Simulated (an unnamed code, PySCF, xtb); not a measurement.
Quantity: proton affinity at 298 K, in kcal/mol, for 18 gas-phase cases. Each level is set beside frozen-core CCSD(T)/cc-pVTZ (unnamed code) at the same geometry; that level has limits of its own, so these are differences and not errors against nature. The cases were drawn at random from main-group species without core potentials whose T1 diagnostic is under 0.02 (0.04 for open shells) and whose DFT solution showed no instability where it was tested. HF, MP2 and DFT values come from PySCF or the unnamed code, semi-empirical ones (differences of heats of formation) from MOPAC, thermal terms from GFN2-xTB (xtb).

```json
[
 {"case": "proton added at C1 of `C=C(F)F`", "reference level": "178.0", "PBE-D3(BJ)/def2-TZVP": "178.0"},
 {"case": "X = isopropyl, proton added of `CC(C)C=O` (C–C–C–O torsion 118°)", "reference level": "192.9", "PBE-D3(BJ)/def2-TZVP": "192.7"},
 {"case": "proton added at O4 of `O=S(=O)(O)O` (O–S–O–H torsion -162°, O–S–O–H torsion -27°)", "reference level": "161.2", "PBE-D3(BJ)/def2-TZVP": "162.7"},
 {"case": "X = selanyl, proton added of `O=C[SeH]` (O–C–Se–H torsion 180°)", "reference level": "186.0", "PBE-D3(BJ)/def2-TZVP": "183.5"},
 {"case": "X = dimethylamino, proton added of `CN(C)C=O` (C–N–C–O torsion 0°)", "reference level": "215.7", "PBE-D3(BJ)/def2-TZVP": "210.7"},
 {"case": "X = siloxy, proton added of `O=CO[SiH3]` (O–C–O–Si torsion 0°)", "reference level": "190.8", "PBE-D3(BJ)/def2-TZVP": "188.4"},
 {"case": "X = methoxy, proton added of `COC=O` (C–O–C–O torsion 0°)", "reference level": "187.2", "PBE-D3(BJ)/def2-TZVP": "184.2"},
 {"case": "X = acetyl, proton added of `CC(=O)C=O` (O–C–C–O torsion 180°)", "reference level": "181.5", "PBE-D3(BJ)/def2-TZVP": "180.9"},
 {"case": "X = silyl, proton added of `O=C[SiH3]`", "reference level": "186.9", "PBE-D3(BJ)/def2-TZVP": "184.1"},
 {"case": "X = cyclopropyl, proton added of `O=CC1CC1` (O–C–C–C torsion 147°)", "reference level": "199.9", "PBE-D3(BJ)/def2-TZVP": "200.2"},
 {"case": "X = mercapto, proton added of `O=CS` (O–C–S–H torsion 0°)", "reference level": "184.2", "PBE-D3(BJ)/def2-TZVP": "182.2"},
 {"case": "X = formyl, proton added of `O=CC=O` (O–C–C–O torsion 180°)", "reference level": "166.9", "PBE-D3(BJ)/def2-TZVP": "164.6"},
 {"case": "X = methyl, proton added of `CC=O`", "reference level": "187.5", "PBE-D3(BJ)/def2-TZVP": "186.5"},
 {"case": "X = isocyano, proton added of `[C-]#[N+]C=O`", "reference level": "164.6", "PBE-D3(BJ)/def2-TZVP": "163.6"},
 {"case": "proton added at O1 of `O=S(=O)(O)O` (O–S–O–H torsion -162°, O–S–O–H torsion -27°)", "reference level": "176.4", "PBE-D3(BJ)/def2-TZVP": "173.2"},
 {"case": "X = borono, proton added of `O=CB(O)O`", "reference level": "175.9", "PBE-D3(BJ)/def2-TZVP": "176.2"},
 {"case": "X = methylthio, proton added of `CSC=O` (C–S–C–O torsion 0°)", "reference level": "195.5", "PBE-D3(BJ)/def2-TZVP": "193.6"},
 {"case": "X = germyl, proton added of `O=[CH][GeH3]`", "reference level": "187.6", "PBE-D3(BJ)/def2-TZVP": "183.7"}
]
```

Question: How far do PBE and the other levels lie from the reference level over this set, and where does PBE do worst and best?

Answer: 
```tsv
level	cases	mean signed difference	mean absolute difference	largest
PBE-D3(BJ)/def2-TZVP	18	-1.66	1.87	-5.04
TPSSh-D3(BJ)/def2-TZVP	15	+0.82	1.14	+3.15
frozen-core MP2/cc-pVTZ	18	-2.55	2.55	-4.59
B3LYP/3-21G	18	-0.40	3.15	+15.0
B3LYP/6-311+G**	16	-2.94	2.99	-6.04
B3LYP/6-31G*	18	-0.92	1.95	+4.36
B3LYP/LANL2DZ	8	-3.73	5.99	-10.5
BP86/6-31G*	18	-0.77	2.55	+5.89
M06-2X/6-31G*	18	-3.72	3.72	-5.71
PBE/6-31G*	18	-1.10	2.63	+6.14
SVWN5/6-31G*	18	-5.55	5.55	-9.53
frozen-core MP2/6-31G*	18	-6.02	6.02	-8.56
HF/3-21G	18	-0.18	4.47	-10.8
HF/6-31G*	18	-0.84	2.88	-11.2
HF/STO-3G	18	+53.0	53.0	+86.0
HF/cc-pVTZ	18	+3.65	4.64	-8.43
```
PBE-D3(BJ)/def2-TZVP lies farthest off for X = dimethylamino, proton added of `CN(C)C=O` (C–N–C–O torsion 0°) (-5.04 kcal/mol); X = germyl, proton added of `O=[CH][GeH3]` (-3.91 kcal/mol); proton added at O1 of `O=S(=O)(O)O` (O–S–O–H torsion -162°, O–S–O–H torsion -27°) (-3.15 kcal/mol). It lies closest for proton added at C1 of `C=C(F)F` (+0.01 kcal/mol); X = isopropyl, proton added of `CC(C)C=O` (C–C–C–O torsion 118°) (-0.13 kcal/mol); X = borono, proton added of `O=CB(O)O` (+0.22 kcal/mol).
